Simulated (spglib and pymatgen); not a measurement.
## Ti₃Nb₃Sn₂: one structure

Input:

```
CELL_PARAMETERS angstrom
      3.73512     2.15648     3.04713
     -3.73512     2.15648     3.04713
      0.00000    -4.31295     3.04713
ATOMIC_POSITIONS crystal
  Ti 0.74144 0.25856 0.00000
  Ti 0.00000 0.74144 0.25856
  Ti 0.25856 0.00000 0.74144
  Nb 0.74380 0.25620 0.50000
  Nb 0.50000 0.74380 0.25620
  Nb 0.25620 0.50000 0.74380
  Sn 0.24431 0.24431 0.24431
  Sn 0.75569 0.75569 0.75569
```

Q: Find the space group, the conventional cell and the occupied Wyckoff positions.

A: Trigonal, point group 32, Pearson symbol hR8; the primitive cell holds 8 atoms. Sites, in one of the equivalent choices of origin:

Space group R32, hexagonal axes (No. 155); a = 7.4702 Å, b = 7.4702 Å, c = 9.1414 Å, α = 90.00°, β = 90.00°, γ = 120.00°

```
atom  site  symmetry       x       y       z
----  ----  --------  ------  ------  ------
Ti      9d        .2  0.2586  0.2586  0.0000
Nb      9e        .2  0.7562  0.7562  0.5000
Sn      6c        3.  0.0000  0.0000  0.2443
```

Structure: Materials Project mp-1217094, relaxed with DFT. Analysis: spglib and pymatgen, 0.01 Å.
